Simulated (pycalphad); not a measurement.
Source of the numbers: pycalphad with the COST 507 light-alloy database (1999); pressure 1 atm. The data set is of 1999 and partly superseded. Diffusion is slow at the low end, where real alloys seldom reach equilibrium.

**Cr-23.51Cu (wt.%): equilibrium cooling sequence**

```csv
T (°C),phases above,phases below
1702.7,LIQUID,BCC_A2 + LIQUID
1073 ± 2,BCC_A2 + LIQUID,BCC_A2 + FCC_A1
```

Changes were sought between steps of 100 K, so a narrower field can be missed.

FCC_A1 is fcc; BCC_A2 is bcc.
